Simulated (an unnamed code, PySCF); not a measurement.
Isomers of C5H4. All species are isolated molecules in the gas phase. Strings in code marks are SMILES.

Quantity: electronic energy of isomers of C5H4 relative to `C#CC#CC`, in eV. The restricted reference of `C#CC=C=C`, `C=C=C=C=C`, `C#CC1=CC1` and `C#CC#CC` is unstable towards unrestricted orbitals.

Level 1: frozen-core CCSD(T)/cc-pVDZ // PBE0-D3(BJ)/def2-TZVP (unnamed code)
Level 2: HSE06/cc-pVTZ // PBE0-D3(BJ)/def2-TZVP (unnamed code)
Level 3: PBE-D3(BJ)/def2-TZVP // PBE0-D3(BJ)/def2-TZVP (PySCF)
Level 4: B3LYP/3-21G // PBE0-D3(BJ)/def2-TZVP (PySCF)

| species | level 1 | level 2 | level 3 | level 4 |
|---|---|---|---|---|
| `C#CCC#C` | 0.45 | 0.63 | 0.70 | 0.63 |
| `C#CC=C=C` | 0.229 | 0.251 | 0.234 | 0.318 |
| `C=C=C=C=C` | 0.352 | 0.146 | -0.012 | 0.186 |
| `C#CC1C=C1` | 1.16 | 1.14 | 1.19 | 1.72 |
| `C#CC1=CC1` | 1.04 | 0.95 | 0.96 | 1.50 |
